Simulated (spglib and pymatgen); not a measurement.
Simulated powder pattern, Co Kα, λ = 1.79026 Å (kinematic, ideal powder, no thermal factors, no anomalous dispersion; the 14 strongest lines at most, above 1 %, up to 2θ = 90°):

| 2θ (°) | I/Imax (%) |
|---|---|
| 15.99 | 40 |
| 21.41 | 31 |
| 25.34 | 30 |
| 29.61 | 100 |
| 32.05 | 37 |
| 34.31 | 33 |
| 35.60 | 47 |
| 36.86 | 69 |
| 44.38 | 19 |
| 50.71 | 17 |
| 51.77 | 16 |
| 52.04 | 24 |
| 52.57 | 22 |
| 58.58 | 20 |

To which candidate does the pattern belong?
A) CuH6BrN2, C2/c (No. 15), a = 6.6758 Å, b = 12.8717 Å, c = 5.8057 Å, α = γ = 90.00°, β = 114.63°
B) ReH8(Br3N)2, Fm-3m (No. 225), a = b = c = 10.4540 Å, α = β = γ = 90.00°
C) CuH8(BrO2)2, P2₁/c (No. 14), a = 4.2228 Å, b = 7.5163 Å, c = 12.1813 Å, α = γ = 90.00°, β = 104.01°
D) CuH6(NCl)2, Cmcm (No. 63), a = 7.6411 Å, b = 10.5066 Å, c = 6.0121 Å, α = β = γ = 90.00°

A, CuH6BrN2, C2/c (No. 15), a = 6.6758 Å, b = 12.8717 Å, c = 5.8057 Å, α = γ = 90.00°, β = 114.63°

Other candidates: CuH8(BrO2)2, DFT-relaxed, Materials Project mp-1193617; ReH8(Br3N)2, DFT-relaxed, Materials Project mp-505791; CuH6(NCl)2, DFT-relaxed, Materials Project mp-862687.

Structure: Materials Project mp-866097, relaxed with DFT. Worked out with spglib and pymatgen to 0.01 Å.
